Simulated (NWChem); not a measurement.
Species: C3H6OSi; SMILES O1[SiH2]C(C)=C1

```xyz
11

C      0.1983    -2.2347     0.0000
C     -0.0099    -0.7553     0.0000
C     -1.1485    -0.0300     0.0000
O     -0.8781     1.3430     0.0000
Si     0.7997     0.9134     0.0000
H      0.7630    -2.5667    -0.8812
H      0.7630    -2.5667     0.8812
H     -0.7587    -2.7714     0.0000
H     -2.2011    -0.3143     0.0000
H      1.5115     1.4033    -1.2097
H      1.5115     1.4033     1.2097
```
Atoms are numbered in this order, from 1.

All runs: NWChem. Structure relaxed at the B3LYP/6-31G* (spherical d) level. Total energies compare along this basis series because the functional is fixed.

```tsv
level	basis functions	energy (Ha)	highest occupied level (eV)	orbital gap (eV)	dipole (D)	relative time
B3LYP/pcseg-1	104	-482.5971	-6.37	5.94	1.82	4
B3LYP/aug-pcseg-1	173	-482.6099	-6.42	5.66	1.73	7
B3LYP/pcseg-2	238	-482.7459	-6.42	5.79	1.75	10
B3LYP/STO-3G	35	-476.7959	-3.04	6.75	1.27	1
B3LYP/def2-SVP	104	-482.4073	-6.25	6.15	1.64	3
```

Relative times are rough (shared machine, one core).
